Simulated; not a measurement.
## NaTeH: complex band structure

Wanted: the relaxed cell of NaTeH, its band edges and its decay constants. It is built by putting Te for O in the NaHO structure of space group P2_1, with the volume rescaled by atomic radii. The parent structure comes from the Materials Project.

Method: PBE DFT, plane waves, PAW files, in the first sound run; inputs show where later runs differ.

Most raw output is cut from this account.

The structure was built from a prototype and need not be the compound's stable phase.

**1. Starting point**

The structure is monoclinic, space group P2_1 (No. 4). The conventional cell has a = 3.898 Å, b = 3.808 Å, c = 6.025 Å, α = 90.00°, β = 107.30°, γ = 90.00°. Nearest to Na lie 5 Te at 2.62 to 2.83 Å and 2 H at 2.70 to 2.77 Å. H has 1 Te at 1.11 Å nearest. Te has 2 H at 1.11 to 2.24 Å and 5 Na at 2.62 to 2.83 Å nearest. It derives from NaHO. Te for O in the NaHO structure of space group P2_1. Farther neighbours and most contacts between anions are not listed.

**2. Cell and atoms at rest**

The substituted atoms don't fit the parent's cell, so cell and atoms relax together. A small smearing keeps the run stable in case the gap closes on the way.

Input file input.yaml:

```yaml
crystal:
  lattice:
    - [3.8980706461, 0.0, 0.0]
    - [0.0, 3.8076957246, 0.0]
    - [-1.7916595615, 0.0, 5.7525004611]
  atoms:
    - { symbol: Na, position: [0.15946437, 0.79660335, 0.30561917] }
    - { symbol: Na, position: [0.84053563, 0.29660335, 0.69438083] }
    - { symbol: H, position: [0.45879951, 0.92955394, 0.92345621] }
    - { symbol: H, position: [0.54120049, 0.42955394, 0.07654379] }
    - { symbol: Te, position: [0.36532084, 0.77380271, 0.76127584] }
    - { symbol: Te, position: [0.63467916, 0.27380271, 0.23872416] }
kpoints:
  mp_grid: { grid: [6, 6, 4] }
scf:
  occupations: { method: gaussian, width: 0.03 }
hamiltonian:
  xc: pbe
output:
  forces: true
  stress: true
relax:
  f_tol: 0.02
  max_steps: 60
  cell: {}
```

Run with:

```console
dft run input.yaml --threads 2 --pin off --max-ram 4096MiB --backend cpu --events-out ev --progress --plain --runs-dir out
```

Wall time 3.1 min (2 threads of Arm Neoverse V2, shared host); peak memory 0.49 GiB; 5.9 min of CPU time.

The steps of the relaxation:

```csv
step,energy less that of the first step (eV),largest force component (eV/Å),pressure (GPa),volume (Å³)
1,0.0000,30.2906,81.12,85.38
2,-13.2645,4.9530,31.68,95.42
3,-15.3632,2.7640,17.51,107.25
4,-16.6131,0.6826,6.86,121.00
5,-17.0306,0.2005,2.37,128.39
6,-17.1690,0.1842,0.96,130.10
7,-17.2103,0.1135,-0.82,135.59
8,-17.2214,0.0454,0.10,132.73
9,-17.2360,0.0634,0.05,133.32
10,-17.2373,0.0123,-0.04,133.30
11,-17.2375,0.0064,-0.02,133.27
12*,-17.3907,0.0114,1.76,133.27
13,-17.4453,0.0282,0.69,140.55
14,-17.4535,0.0605,-0.11,148.41
15,-17.4570,0.0626,-0.02,146.95
16,-17.4622,0.0159,-0.05,147.70
17,-17.4623,0.0317,-0.04,146.62
18,-17.4638,0.0043,-0.03,147.10
19,-17.4640,0.0015,-0.01,146.90
20,-17.4640,0.0011,0.00,146.84
21*,-17.4682,0.0010,-0.01,146.84
```

Relaxation steps marked * repeat the geometry before them on a plane-wave basis chosen anew for their cell, so energy and pressure can jump there. Relaxation step 17 was tried and not accepted.

Forces are held to the 2 operations that the run works with; a distortion that breaks them can't arise in this run.

| cell as run | before | after | change |
| --- | --- | --- | --- |
| a (Å) | 3.898 | 4.700 | +20.6 % |
| b (Å) | 3.808 | 4.721 | +24.0 % |
| c (Å) | 6.025 | 6.824 | +13.3 % |
| β (°) | 107.30 | 104.14 | -2.9 % |
| volume (Å³/atom) | 14.23 | 24.47 | +72.0 % |

The atoms that moved most (Å, as changes of fractional coordinates times the final cell):

```
atom      dx      dy      dz  length
 Na2  -0.657  -0.062   0.277   0.715
 Na1   0.657  -0.062  -0.277   0.715
 Te5  -0.670   0.016  -0.238   0.711
 Te6   0.670   0.016   0.238   0.711
  H4   0.103   0.046  -0.033   0.117
  H3  -0.103   0.046   0.033   0.117
```

Final coordinates:

```cif
data_structure
_symmetry_space_group_name_H-M 'P 1'
_symmetry_Int_Tables_number 1
_cell_length_a 4.6999
_cell_length_b 4.7214
_cell_length_c 6.8240
_cell_angle_alpha 90.000
_cell_angle_beta 104.145
_cell_angle_gamma 90.000
_cell_volume 146.84
loop_
_atom_site_label
_atom_site_type_symbol
_atom_site_fract_x
_atom_site_fract_y
_atom_site_fract_z
_atom_site_occupancy
Na1 Na 0.28081 0.78354 0.26017 1
Na2 Na 0.71919 0.28354 0.73983 1
H3 H 0.43916 0.93933 0.92895 1
H4 H 0.56084 0.43933 0.07105 1
Te5 Te 0.20961 0.77709 0.72907 1
Te6 Te 0.79039 0.27709 0.27093 1
```

This step gave:

- free energy: -16966.7712 eV
- Fermi energy: 4.822 eV
- pressure: -0.01030 GPa

The largest force component on a free atom ends at 0.0010 eV/Å.

**3. The bulk crystal and its band edges**

The energy window and the wavevectors of the next steps follow from the band edges, so these are searched first, off the mesh as well.

Input file input.yaml:

```yaml
crystal:
  lattice:
    - [4.6968391977, 0.0, 0.1707310703]
    - [0.0, 4.7214227931, 0.0]
    - [-1.906842377, 0.0, 6.5521295889]
  atoms:
    - { symbol: Na, position: [0.2808120107, 0.7835418524, 0.2601693449] }
    - { symbol: Na, position: [0.7191879893, 0.2835418524, 0.7398306551] }
    - { symbol: H, position: [0.4391569685, 0.9393254082, 0.9289504271] }
    - { symbol: H, position: [0.5608430315, 0.4393254082, 0.0710495729] }
    - { symbol: Te, position: [0.2096057641, 0.7770927394, 0.7290679624] }
    - { symbol: Te, position: [0.7903942359, 0.2770927394, 0.2709320376] }
kpoints:
  mp_grid: { grid: [6, 6, 4] }
  band_path: { path: [VBM, CBM], npoints: 30 }
scf:
  occupations: { method: fixed }
hamiltonian:
  xc: pbe
output:
  eigenvalues: true
  write_potential: true
  write_density: true
  volumetric_format: npy
  elf: true
```

Wall time 65 s (2 threads); peak memory 0.52 GiB; 2.1 min of CPU time.

This step gave:

| Quantity | Value |
| --- | --- |
| Fermi energy | 3.685 eV |
| gap on the k-mesh | 2.273 eV |
| gap on path | 2.273 eV, by band count; negative where bands overlap |
| direct gap on path | 2.273 eV |
| edge places on path | 0, 0 1/A along the path |

Levels at VBM (eV): -4.80, -3.24, -0.80, -0.48, -0.41, 0.00, 2.27, 2.96, 3.72, 4.04, 4.46, 6.72.

ELF in the ac plane at fractional y = 0.277, with atoms of Na and Te within 0.2 Å of it. It is the smooth field of the valence electrons, not physical close to the nuclei.

Values, 20 rows by 14 columns, each cell a mean:
```
0.03 0.02 0.01 0.01 0.02 0.05 0.12 0.23 0.25 0.19 0.11 0.07 0.06 0.04
0.01 0.02 0.02 0.02 0.02 0.03 0.04 0.06 0.04 0.03 0.03 0.03 0.02 0.01
0.01 0.03 0.03 0.03 0.03 0.03 0.03 0.02 0.03 0.16 0.33 0.33 0.16 0.02
0.02 0.04 0.05 0.05 0.04 0.04 0.02 0.02 0.24 0.55 0.59 0.60 0.43 0.07
0.02 0.05 0.06 0.06 0.05 0.04 0.02 0.10 0.51 0.50 0.30 0.53 0.49 0.08
0.03 0.05 0.06 0.06 0.06 0.04 0.01 0.18 0.56 0.48 0.38 0.57 0.36 0.03
0.04 0.05 0.05 0.05 0.05 0.03 0.01 0.12 0.48 0.58 0.57 0.42 0.11 0.02
0.04 0.04 0.04 0.04 0.04 0.03 0.01 0.03 0.15 0.26 0.20 0.06 0.02 0.03
0.08 0.05 0.03 0.03 0.03 0.02 0.02 0.01 0.02 0.03 0.06 0.13 0.18 0.15
0.25 0.13 0.06 0.03 0.02 0.02 0.04 0.12 0.25 0.38 0.52 0.58 0.54 0.42
0.50 0.34 0.17 0.06 0.03 0.04 0.14 0.45 0.68 0.78 0.78 0.71 0.65 0.59
0.60 0.57 0.37 0.12 0.04 0.08 0.32 0.70 0.82 0.79 0.66 0.57 0.54 0.55
0.60 0.69 0.55 0.19 0.06 0.14 0.50 0.78 0.75 0.60 0.41 0.26 0.31 0.47
0.62 0.75 0.61 0.20 0.07 0.20 0.56 0.73 0.61 0.40 0.11 0.03 0.09 0.38
0.67 0.79 0.60 0.17 0.07 0.23 0.54 0.62 0.48 0.25 0.02 0.02 0.09 0.41
0.76 0.79 0.51 0.11 0.07 0.23 0.47 0.53 0.42 0.26 0.07 0.08 0.27 0.54
0.81 0.69 0.32 0.06 0.06 0.21 0.42 0.54 0.47 0.38 0.32 0.37 0.52 0.69
0.71 0.48 0.15 0.03 0.06 0.22 0.47 0.66 0.64 0.53 0.46 0.51 0.64 0.74
0.46 0.21 0.05 0.02 0.05 0.21 0.50 0.71 0.72 0.63 0.54 0.56 0.61 0.61
0.15 0.05 0.02 0.01 0.04 0.14 0.36 0.58 0.60 0.51 0.42 0.39 0.37 0.31
```
Columns run along a (4.7 Å), rows up along c (6.8 Å). Atoms in or near the plane, at fractional coordinates: Na at (0.72, 0.74), Te at (0.79, 0.27).

Valence density in the ac plane at fractional y = 0.277, with atoms of Na and Te within 0.2 Å of it. It is the smooth field of the valence electrons, not physical close to the nuclei.

Ten steps, logarithmic in the rise over the least value, from '_' (0 e/Å³) to '@' (17 e/Å³), each cell a mean:
```
____________________________
____________________________
__________________..::::..__
________________::++##**--__
______________..++%%@@%%==__
______________..++@@@@##--__
______________..==****==..__
________________..::..______
____________________________
______________________....__
..________________....::::..
::..____________..::------::
::..__________..::--++****==
--..__________..--++%%@@%%++
::..__________::--**@@@@%%++
::..________..::--**%%%%**==
..__________..::--==++==--::
____________....::::--::::..
______________..::::......__
______________......________
```
Columns run along a (4.7 Å), rows up along c (6.8 Å). Atoms in or near the plane, at fractional coordinates: Na at (0.72, 0.74), Te at (0.79, 0.27).

Electrostatic potential energy in the ac plane at fractional y = 0.277, with atoms of Na and Te within 0.2 Å of it. With pseudopotentials it is smooth inside the atoms' cores, unlike the true potential.

Ten even steps from '0' (-25 eV) to '9' (13 eV), each cell a mean:
```
88888888888888
88888888877777
88888888765567
88888887620147
88888886300037
88888876200057
88888876411467
88888887666778
88888888777788
88888888888888
78888888887667
67888888874334
57888888634763
47888887449995
57888886369994
68888886359973
88888887423336
88888887654567
88888887777788
88888888888888
```
Columns run along a (4.7 Å; values clipped at the 3rd and 97th percentile), rows up along c (6.8 Å). Atoms in or near the plane, at fractional coordinates: Na at (0.72, 0.74), Te at (0.79, 0.27).

The searched edges give 2.27 eV, as on the mesh.

**4. Complex bands**

This step: PBE DFT, plane waves, PAW files; complex bands by layer matching along the plane's normal.

The same crystal is laid in a cell whose first two vectors span the (001) plane (indices of the standard conventional cell, whose axes can be ordered otherwise than in the bulk input). At fixed energy and wavevector in the plane the solver finds all kz, real and complex. A few wavevectors are listed, (0, 0) and (0.5, 0) in units of the plane's reciprocal vectors; the slowest state needn't be among them.

Changes to input.yaml since step 3:

```diff
@@ -2,5 +2,5 @@
   lattice:
-    - [4.6968391977, 0.0, 0.1707310703]
-    - [0.0, 4.7214227931, 0.0]
-    - [-1.906842377, 0.0, 6.5521295889]
+    - [4.699941228, 0.0, 0.0]
+    - [0.0, 4.721422793, 0.0]
+    - [-1.667569772, 0.0, 6.617073451]
   atoms:
@@ -14,3 +14,2 @@
   mp_grid: { grid: [6, 6, 4] }
-  band_path: { path: [VBM, CBM], npoints: 30 }
 scf:
@@ -21,5 +20,6 @@
   eigenvalues: true
-  write_potential: true
-  write_density: true
-  volumetric_format: npy
-  elf: true
+  transmission:
+    leads: [[0, 0]]
+    kpoints: [[0.0, 0.0], [0.5, 0.0]]
+    e_range: [-1.0, 3.27]
+    de: 0.07
```

It took 40 s on 2 threads; peak memory 0.64 GiB.

Numbers from this step:

- level to which the leads are filled: 1.137 eV from the Fermi level
- decay constant at the filling level, zone centre: 0.2389 Å⁻¹
- decay constant at the filling level, slowest listed point: 0.2389 Å⁻¹

K parallel (0, 0); values up to 1.5 1/Å, a degenerate pair printed once or twice; energies at which all values exceed this have no row. The Im kz of the slowest decaying states by energy, zero at the highest filled level on the SCF mesh:

```csv
energy (eV),decay 1 (Å⁻¹),decay 2 (Å⁻¹),decay 3 (Å⁻¹),decay 4 (Å⁻¹)
-1.00,0.195,0.240,0.610,1.04
-0.79,0.0656,0.178,0.544,1.02
-0.58,0.271,0.437,0.994,-
-0.37,0.0776,0.149,0.307,0.971
-0.16,0.150,0.421,0.948,-
-0.02,0.165,0.453,0.932,-
0.05,0.123,0.157,0.464,0.924
0.26,0.206,0.486,0.899,1.50
0.47,0.237,0.497,0.874,1.48
0.68,0.255,0.500,0.848,1.46
0.89,0.265,0.499,0.821,1.45
1.10,0.244,0.293,0.494,0.793
1.38,0.222,0.310,0.481,0.753
1.59,0.200,0.314,0.468,0.722
1.80,0.173,0.314,0.430,0.474
2.01,0.133,0.307,0.389,0.478
2.22,0.0617,0.294,0.353,0.473
2.43,0.265,0.322,0.464,0.579
2.64,0.214,0.298,0.454,0.535
2.85,0.127,0.275,0.449,0.480
3.06,0.248,0.430,1.23,1.26
3.27,0.213,0.391,1.20,1.24
```

K parallel (0, 0). Table of Re kz of states that move upwards by energy, zero at the highest filled level on the SCF mesh:

```
energy (eV)  channel 1 (Å⁻¹)  channel 2 (Å⁻¹)
      -1.00                -                -
      -0.86           -0.342           -0.240
      -0.79           -0.270                -
      -0.65           -0.179                -
      -0.51           -0.290          -0.0820
      -0.44          -0.0843                -
      -0.30           -0.369                -
      -0.16           -0.218                -
      -0.09           -0.158                -
      -0.02          -0.0732                -
       0.05                -                -
       0.12                -                -
       0.26                -                -
       0.40                -                -
       0.47                -                -
       0.61                -                -
       0.75                -                -
       0.82                -                -
       0.96                -                -
       1.10                -                -
       1.17                -                -
       1.31                -                -
       1.45                -                -
       1.52                -                -
       1.66                -                -
       1.80                -                -
       1.87                -                -
       2.01                -                -
       2.15                -                -
       2.22                -                -
       2.36           0.0805                -
       2.43            0.109                -
       2.57            0.154                -
       2.71            0.190                -
       2.78            0.207                -
       2.92            0.239                -
       3.06            0.130            0.270
       3.13            0.169            0.285
       3.27            0.230            0.315
```

K parallel (0.5, 0); values up to 1.5 1/Å, a degenerate pair printed once or twice; energies at which all values exceed this have no row. Im kz of the slowest decaying states against energy, zero at the highest filled level on the SCF mesh:

```
energy (eV)  decay 1 (Å⁻¹)  decay 2 (Å⁻¹)  decay 3 (Å⁻¹)  decay 4 (Å⁻¹)
      -1.00          0.292           1.06           1.27              -
      -0.79         0.0532          0.216           1.04           1.25
      -0.58         0.0343          0.174           1.02           1.23
      -0.37          0.231          0.993           1.21              -
      -0.16          0.133          0.269          0.970           1.19
      -0.02          0.168          0.289          0.955           1.18
       0.05          0.195          0.298          0.947           1.17
       0.26          0.247          0.319          0.924           1.15
       0.47          0.276          0.337          0.901           1.12
       0.68          0.293          0.350          0.877           1.10
       0.89          0.302          0.360          0.852           1.08
       1.10          0.305          0.368          0.828           1.05
       1.38          0.300          0.373          0.794           1.02
       1.59          0.291          0.373          0.768          0.998
       1.80          0.277          0.371          0.742          0.972
       2.01          0.258          0.366          0.715          0.946
       2.22          0.232          0.359          0.688          0.919
       2.43          0.196          0.349          0.660          0.892
       2.64          0.143          0.336          0.631          0.863
       2.85         0.0314          0.319          0.601          0.834
       3.06          0.299          0.569          0.804           1.31
       3.27          0.275          0.537          0.772           1.29
```

At the listed wavevectors the last open channel is at -0.02 eV and the next at +2.29 eV on the grid. At +1.17 eV, the grid energy nearest the filling level (the middle of the gap on the SCF mesh), the slowest state at the listed wavevectors decays with κ = 0.239 Å⁻¹, its amplitude falling by e over 4.2 Å. Through 1 nm of this crystal that state's transmission falls by exp(−2 × 0.239 Å⁻¹ × 10 Å) = 0.0084.

**5. Decay over the two-dimensional zone**

The listed points could miss the slowest state, so one energy near mid-gap is solved on a mesh of 8×8.

Changes to input.yaml since step 4:

```diff
@@ -20,6 +20,2 @@
   eigenvalues: true
-  transmission:
-    leads: [[0, 0]]
-    kpoints: [[0.0, 0.0], [0.5, 0.0]]
-    e_range: [-1.0, 3.27]
-    de: 0.07
+  transmission: { leads: [[0, 0]], kmesh: [8, 8], e_range: [1.14, 1.15], de: 0.05 }
```

It took 66 s on 2 threads; peak memory 0.67 GiB.

This step gave:

| Item | Value |
| --- | --- |
| least decay constant on the mesh | 0.2394 Å⁻¹ |

Slowest decay constant (1/Å; 0 where a channel is open) over k1 and k2. At 1.1400 eV from the Fermi level.

Ten even steps from '0' (0.239) to '9' (0.310):
```
12332332
44544454
77764677
99950599
77764677
44544454
12332332
01331331
```
Columns: k1 (b1) from -0.5 to 0.375; rows upwards: k2 (b2) from -0.5 to 0.375.

The least value on the mesh is 0.239 Å⁻¹ at +1.14 eV. At that energy the listed points give about 0.241 Å⁻¹ by interpolation, so the mesh holds no clearly slower state.

**6. Band edges at another level**

This step: PBE DFT, plane waves, PAW files, spin-orbit coupling.

The edges again with spin-orbit coupling, at the same atoms.

Changes to input.yaml since step 5:

```diff
@@ -2,5 +2,5 @@
   lattice:
-    - [4.699941228, 0.0, 0.0]
-    - [0.0, 4.721422793, 0.0]
-    - [-1.667569772, 0.0, 6.617073451]
+    - [4.6968391977, 0.0, 0.1707310703]
+    - [0.0, 4.7214227931, 0.0]
+    - [-1.906842377, 0.0, 6.5521295889]
   atoms:
@@ -14,2 +14,3 @@
   mp_grid: { grid: [6, 6, 4] }
+  band_path: { path: [VBM, CBM], npoints: 30 }
 scf:
@@ -18,4 +19,7 @@
   xc: pbe
+  pseudopotentials: { kind: paw_fr }
 output:
   eigenvalues: true
-  transmission: { leads: [[0, 0]], kmesh: [8, 8], e_range: [1.14, 1.15], de: 0.05 }
+magnetization:
+  noncollinear: true
+  spin_orbit: true
```

Elapsed: 8.4 min, on 2 threads; peak memory 1.1 GiB.

This step gave:

* free energy: -16972.2321 eV
* Fermi energy: 3.795 eV
* gap on the k-mesh: 2.169 eV
* gap on path: 2.160 eV, by band count; negative where bands overlap
* direct gap on path: 2.164 eV
* edge places on path: 0.00236, 0.03540 1/A along the path

Electronic bands along the path, in eV, zero at the Fermi level (highest filled level under fixed occupations); v1 is the highest filled band, c1 the lowest empty one:

```
  point     v4     v3     v2    v1    c1    c2    c3    c4
    VBM  -0.38  -0.36  -0.02  0.01  2.18  2.20  2.86  2.87
halfway  -0.37  -0.36  -0.01  0.01  2.17  2.18  2.85  2.86
    CBM  -0.36  -0.36   0.00  0.00  2.17  2.17  2.85  2.85
```

Of the projections kept (spin x, spin y, spin z), the largest for each band there; the rest of the weight can lie on other orbitals:

```
point           v4            v3            v2           v1           c1            c2           c3            c4
  VBM  spin x 0.32  spin z -0.49  spin z -0.67  spin z 0.73  spin x 0.75  spin x -0.75  spin z 0.89  spin z -0.89
  CBM  spin z 0.38  spin z -0.43  spin z -0.66  spin z 0.67  spin x 0.76  spin x -0.76  spin z 0.90  spin z -0.90
```

The searched edges give 2.16 eV, against 2.17 eV on the mesh.

(Continued in part 2 of 2.)

[Logs are printed without paths, hosts, clocks, repeated set-up lines and the standing remarks that a program may print on its own settings, such as how far it seeks lower states.]

[Hosts, paths, dates, database ids (printed as entryN), source tags and the programs' standing remarks are cut or masked in the printed files.]
